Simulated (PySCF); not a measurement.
Gas-phase reaction: 2 InCl2 + 5 H2 ⇌ 2 InH3 + 4 HCl

Computed with PySCF and rigid-rotor harmonic-oscillator thermochemistry at 1 bar. † marks an energy on the PBE0/def2-TZVP geometry and frequencies. MP2 and CCSD(T) freeze the core. Open shells (unrestricted): InCl2 (multiplicity 2); the rest are closed-shell singlets. B3LYP is the form with VWN-RPA correlation. In: scalar-relativistic def2 core potential, no spin-orbit coupling. InCl2, InH3: computed as isolated molecules; such fragments, hydroxides, amides, oligomers or adducts are transient or little studied in the gas. MP2 isn't extrapolated to the basis-set limit; its ΔH°(298 K) is 294.9 kJ in def2-SVP and 304.2 kJ in def2-TZVPP. CCSD(T) isn't extrapolated to the basis-set limit; its ΔH°(298 K) is 262.9 kJ in def2-SVP and 267.7 kJ in def2-TZVPP. The harmonic model lacks anharmonicity and excited electronic states, which grow with temperature; levels with a mode under 35 cm⁻¹ are left out. Soft modes under 120 cm⁻¹ make the harmonic entropy rough for InCl2.

ΔH° and ΔS° at 298 K: B3LYP/def2-TZVP† 323 kJ, -75 J/K; CCSD(T)/def2-SVP† 263 kJ, -75 J/K; MP2/def2-SVP† 295 kJ, -75 J/K; PBE0/def2-QZVP† 281 kJ, -75 J/K.

Problem. With the heat capacities included, give log10 K (1 bar) at 600, 800, 1200, 1400, 1800 K from B3LYP/def2-TZVP†, CCSD(T)/def2-SVP†, MP2/def2-SVP†, PBE0/def2-QZVP†.

Solution. 
| T (K) | B3LYP/def2-TZVP† | CCSD(T)/def2-SVP† | MP2/def2-SVP† | PBE0/def2-QZVP† |
|---|---|---|---|---|
| 600 | -32.5 | -27.2 | -30.0 | -28.8 |
| 800 | -25.7 | -21.7 | -23.8 | -22.9 |
| 1200 | -18.9 | -16.3 | -17.7 | -17.1 |
| 1400 | -17.0 | -14.7 | -15.9 | -15.4 |
| 1800 | -14.4 | -12.6 | -13.5 | -13.2 |
